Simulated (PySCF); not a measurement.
Gas-phase reaction: SnF4 + H2 ⇌ SnHF3 + HF

Energies from PySCF, thermal terms from the rigid-rotor harmonic-oscillator model, ideal gas at 1 bar. † marks an energy on the PBE0/def2-TZVP geometry and frequencies. MP2 freezes the core. All species are closed-shell singlets. Sn: scalar-relativistic def2 core potential, no spin-orbit coupling. SnHF3: computed as isolated molecules; such fragments, hydroxides, amides, oligomers or adducts are transient or little studied in the gas. MP2 isn't extrapolated to the basis-set limit.

MP2/def2-SVP† gives ΔH°(298 K) = 17 kJ.

Problem. What do LDA/def2-TZVP†, PBE/def2-TZVP†, ωB97M-V/def2-TZVP† give?

Solution. LDA/def2-TZVP†: 1 kJ; PBE/def2-TZVP†: 16 kJ; ωB97M-V/def2-TZVP†: 14 kJ. For scale, ΔH°(298 K) is 17 kJ at this level, 14 kJ at ωB97M-V/def2-TZVP†, and runs from -16 to 25 kJ over the 18 levels computed.
